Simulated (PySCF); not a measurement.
Homolysis of single bonds, series Al Cl-H. Isolated molecules, 0 K electronic values unless said otherwise. Strings in code marks are SMILES.

The highest occupied spin orbital from two functionals at the same geometries (TPSSh-D3(BJ)/def2-TZVP), both in PySCF: PBE-D3(BJ)/def2-TZVP and TPSSh-D3(BJ)/def2-TZVP. 

```
species                            TPSSh-D3(BJ)/def2-TZVP (eV)
---------------------------------  ---------------------------
radical fragment (`[Cl]`)                                -8.78
radical fragment (`[Cl][Al][Cl]`)                        -6.21
radical fragment (`[Cl][AlH]`)                           -5.66
radical fragment (`[AlH2]`)                              -5.18
```

**Question.** What does PBE-D3(BJ)/def2-TZVP give for each?

**Answer.** 
- radical fragment (`[Cl]`): -8.04
- radical fragment (`[Cl][Al][Cl]`): -5.67
- radical fragment (`[Cl][AlH]`): -5.08
- radical fragment (`[AlH2]`): -4.64
Over these rows, drawn at random from the members with no instability flagged (it was tested for open shells, ions and some series alone), PBE minus TPSSh-D3(BJ): mean +0.60 eV, from +0.53 eV to +0.74 eV.
